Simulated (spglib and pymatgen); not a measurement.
Space group P6₃/mmc (No. 194); a = b = 5.4995 Å, c = 4.3706 Å, α = β = 90.00°, γ = 120.00°

| atom | site | symmetry | x | y | z |
|---|---|---|---|---|---|
| Tc | 6h | mm2 | 0.1575 | 0.3151 | 0.2500 |
| Pd | 2d | -6m2 | 0.6667 | 0.3333 | 0.2500 |

The cell is strained by +2 % along [111]; perpendicular directions and fractional coordinates are kept.

Task: Which space group has the crystal after this change?

Result: Monoclinic, point group 2/m (order 4, from 24), Pearson symbol mS16. Geometry alone; nothing is said of energy. Sites in one of the equivalent settings:

Space group C2/c (No. 15); a = 5.5672 Å, b = 9.5255 Å, c = 4.4046 Å, α = 90.00°, β = 91.11°, γ = 90.00°

```csv
atom,site,symmetry,x,y,z
Tc,4e,2,0.0000,0.1576,0.7500
Tc,8f,1,0.2363,0.0788,0.2500
Pd,4e,2,0.0000,0.3333,0.2500
```

The structure is the DFT-relaxed one (GGA, GGA+U or r2SCAN) of Materials Project entry mp-861610. Worked out with spglib and pymatgen to 0.01 Å.
